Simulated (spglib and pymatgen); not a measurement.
# Ba₃CoRu₂O₉ in P6₃/mmc

Space group P6₃/mmc (No. 194); a = b = 5.800 Å, c = 14.300 Å, α = β = 90.00°, γ = 120.00°

```csv
atom,site,symmetry,x,y,z
Ba,2b,-6m2,0.0000,0.0000,0.2500
Ba,4f,3m.,0.6667,0.3333,0.0898
Co,2a,-3m.,0.0000,0.0000,0.0000
Ru,4f,3m.,0.3333,0.6667,0.1533
O,6h,mm2,0.0360,0.5180,0.2500
O,12k,.m.,0.1639,0.3278,0.0806
```

The cell is strained by +2 % along [001]; perpendicular directions and fractional coordinates are kept.

Question: What space group results, and how do the sites split?

Answer: Hexagonal, point group 6/mmm (order 24, from 24), Pearson symbol hP30. Geometry alone; nothing is said of energy. Sites in one of the equivalent settings:

Space group P6₃/mmc (No. 194); a = b = 5.800 Å, c = 14.586 Å, α = β = 90.00°, γ = 120.00°

```tsv
atom	site	symmetry	x	y	z
Ba	2b	-6m2	0.0000	0.0000	0.2500
Ba	4f	3m.	0.6667	0.3333	0.0898
Co	2a	-3m.	0.0000	0.0000	0.0000
Ru	4f	3m.	0.3333	0.6667	0.1533
O	6h	mm2	0.0360	0.5180	0.2500
O	12k	.m.	0.1639	0.3278	0.0806
```

Coordinates from mp-19058 of the Materials Project (computed, not measured). Worked out with spglib and pymatgen to 0.01 Å.
